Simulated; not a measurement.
PBE against PBE0 for Al(Me)2(NH3), multiplicity 2. Each level is taken at its own relaxed geometries (where no basis is named, def2-TZVP; DFT functionals carry a dispersion term only where D3 is named).

The structure compared is the lowest at PBE0 among those that both levels reach and that pass the checks made (modes over 15 cm⁻¹, clear bonding, no singlet with degenerate open orbitals and, where defined, T1 under 0.022 for singlets or 0.03 for open shells and <S²> within 0.1 of the pure value). Its geometry at PBE0:

```xyz
13

Al     0.6583    -0.2411     0.5069
C      1.2848     1.2228    -0.6817
H      2.2201     0.9447    -1.1784
H      1.4822     2.1593    -0.1497
H      0.5589     1.4385    -1.4776
C     -0.0810    -1.8614    -0.3742
H     -1.6140    -0.0042     1.8136
H     -1.7597     0.8193     0.3990
H     -0.9529     1.4880     1.6647
N     -1.1310     0.6180     1.1736
H     -0.7869    -1.6021    -1.1750
H     -0.5971    -2.5345     0.3181
H      0.7182    -2.4476    -0.8395
```
Charge 0, spin multiplicity 2.

| quantity | PBE | PBE0 | PBE − PBE0 |
|---|---|---|---|
| lost Al–C, Al–N, C–H, C–H …; formed Al–H, Al–H, Al–H, C–C … (bonds: 1 Al–C, 3 Al–H, 1 C–C, 3 C–H, 1 C–N, 3 H–N) (Cs) above Al(Me)2(NH3) (Cs) (kcal/mol) | 68.9 | 69.7 | -0.8 |
| mean C–Al bond (Å) | 1.999 | 1.987 | +0.012 |
| mean C–H bond (Å) | 1.103 | 1.096 | +0.007 |
| mean N–Al bond (Å) | 2.117 | 2.094 | +0.023 |
| mean N–H bond (Å) | 1.026 | 1.016 | +0.010 |
| highest mode (cm⁻¹) | 3483 | 3605 | -122 |
| harmonic zero-point energy (kcal/mol) | 66.22 | 68.34 | -2.12 |

Energy differences are electronic, without zero-point terms. The ab initio and DFT runs are unrestricted. Only some starts were tried; other isomers or loose complexes may lie lower. Modes are matched by rank, not by symmetry. 

PBE0 is itself an approximate functional, so these are differences between two approximations. Differences are taken before rounding.
Like structures have the same bonds, angles within 12° and torsions within 30°; open shells and d-metal species must also agree within 0.045 Å and 12 % in the top mode, and such a diatomic may not be both longer by over 0.015 Å and stiffer by over 3 % at one level, to screen out the grossest mismatches of electronic state.
Bonds are judged by distance (1.2 times the sum of covalent radii, 1.32 for bridging hydrogen, 1.5 where pieces are held stiffly; atoms across a flat four-ring of two O, N, S or halogen bridges, and doubly bridged s-block atoms, are not joined).
